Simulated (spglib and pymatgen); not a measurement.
An unreduced description of a crystal follows.

```
CELL_PARAMETERS angstrom
     -2.98836    -8.38584    24.31275
     -0.21259    -6.97888    -2.43325
      5.33335    -4.42663     0.99609
ATOMIC_POSITIONS crystal
  Se 0.63119 0.92832 0.61771
  Se 0.97099 0.89822 0.51571
  Se 0.13119 0.71472 0.61771
  Se 0.47099 0.84682 0.51571
  Se 0.13679 0.12582 0.95771
  Se 0.76259 0.11962 0.61491
  Se 0.63679 0.17722 0.95771
  Se 0.67199 0.52422 0.31151
  Se 0.26259 0.52622 0.61491
  Se 0.84519 0.49782 0.85851
  Se 0.34519 0.90442 0.85851
  Se 0.97659 0.30932 0.85571
  Se 0.93579 0.59902 0.16191
  Se 0.43579 0.49982 0.16191
  Se 0.47659 0.09572 0.85571
  Se 0.17199 0.42502 0.31151
  Si 0.67729 0.19422 0.61751
  Si 0.93049 0.57502 0.85591
  Si 0.17729 0.44902 0.61751
  Si 0.43049 0.82982 0.85591
  Tl 0.23029 0.08532 0.16091
  Tl 0.80389 0.59082 0.23671
  Tl 0.05389 0.01202 0.73671
  Tl 0.05399 0.36092 0.11351
  Tl 0.55379 0.23772 0.35991
  Tl 0.87749 0.93872 0.31251
  Tl 0.05379 0.66312 0.35991
  Tl 0.73029 0.01452 0.16091
  Tl 0.55389 0.51202 0.73671
  Tl 0.71809 0.61892 0.79711
  Tl 0.88969 0.17932 0.67631
  Tl 0.30389 0.43322 0.23671
  Tl 0.21809 0.84472 0.79711
  Tl 0.55399 0.78632 0.11351
  Tl 0.37749 0.00952 0.31251
  Tl 0.38969 0.40512 0.67631
```

### Question
What is the symmetry of this crystal? Give space group, standard cell and sites.

### Answer
Monoclinic, point group 2/m, Pearson symbol mS72; the primitive cell holds 36 atoms. Sites, in one of the equivalent choices of origin:

Space group C2/c (No. 15); a = 11.8936 Å, b = 7.3940 Å, c = 25.1041 Å, α = 90.00°, β = 99.77°, γ = 90.00°

```tsv
atom	site	symmetry	x	y	z
Tl	4e	2	0.0000	0.1712	0.2500
Tl	4a	-1	0.0000	0.0000	0.0000
Tl	8f	1	0.1944	0.1371	0.6642
Tl	8f	1	0.3885	0.2854	0.1764
Tl	8f	1	0.1885	0.5373	0.0001
Si	8f	1	0.0638	0.3774	0.1234
Se	8f	1	0.1478	0.4533	0.2087
Se	8f	1	0.0945	0.2004	0.3819
Se	8f	1	0.0178	0.6432	0.0773
Se	8f	1	0.1934	0.2243	0.0829
```

The structure is the DFT-relaxed one (GGA, GGA+U or r2SCAN) of Materials Project entry mp-28334. (spglib and pymatgen; tolerance 0.01 Å.)
